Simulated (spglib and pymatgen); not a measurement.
Space group I4₁/a, origin choice 1 (No. 88); a = b = 8.7677 Å, c = 11.7728 Å, α = β = γ = 90.00°

```json
[
 {"atom": "Cu", "site": "8e", "symmetry": "2..", "x": "0.0000", "y": "0.0000", "z": "0.3448"},
 {"atom": "Ag", "site": "16f", "symmetry": "1", "x": "0.3456", "y": "0.2810", "z": "0.0198"},
 {"atom": "Ag", "site": "8c", "symmetry": "-1", "x": "0.0000", "y": "0.2500", "z": "0.1250"},
 {"atom": "S", "site": "16f", "symmetry": "1", "x": "0.7492", "y": "0.0123", "z": "0.0899"}
]
```

Q: List the strongest reflections for Cu Kα radiation (λ = 1.54184 Å).

A: Simulated powder pattern, Cu Kα, λ = 1.54184 Å (kinematic, ideal powder, no thermal factors, no anomalous dispersion; the 30 strongest lines at most, above 1 %, up to 2θ = 90°):

```tsv
2θ (°)	d (Å)	I/Imax (%)	hkl
12.59	7.032	14	(101)
20.26	4.384	19	(200)
23.92	3.720	23	(121)+(211)
25.33	3.516	17	(202)
31.54	2.836	58	(301)
32.27	2.774	85	(213)+(123)
33.71	2.659	13	(114)
35.80	2.508	54	(312)+(132)
36.78	2.444	46	(204)
37.78	2.381	100	(231)+(321)
38.40	2.344	16	(303)
39.63	2.274	30	(105)
41.18	2.192	31	(400)
42.35	2.134	27	(224)
43.80	2.067	15	(323)+(233)
44.90	2.019	30	(125)+(215)
46.31	1.961	12	(240)+(420)
52.02	1.758	22	(404)
52.78	1.734	9.2	(431)+(501)
55.69	1.651	20	(512)+(152)
58.48	1.578	15	(145)+(415)
59.84	1.546	10	(127)+(217)
61.68	1.504	12	(253)+(523)
63.90	1.457	10	(532)+(352)
65.15	1.432	6.3	(118)
65.21	1.431	9.7	(611)+(161)
67.54	1.387	15	(426)+(246)
67.57	1.386	10	(260)+(620)
68.41	1.371	20	(444)
73.19	1.293	9.5	(516)+(156)
```

The structure is the DFT-relaxed one (GGA, GGA+U or r2SCAN) of Materials Project entry mp-644883. Worked out with spglib and pymatgen to 0.01 Å.
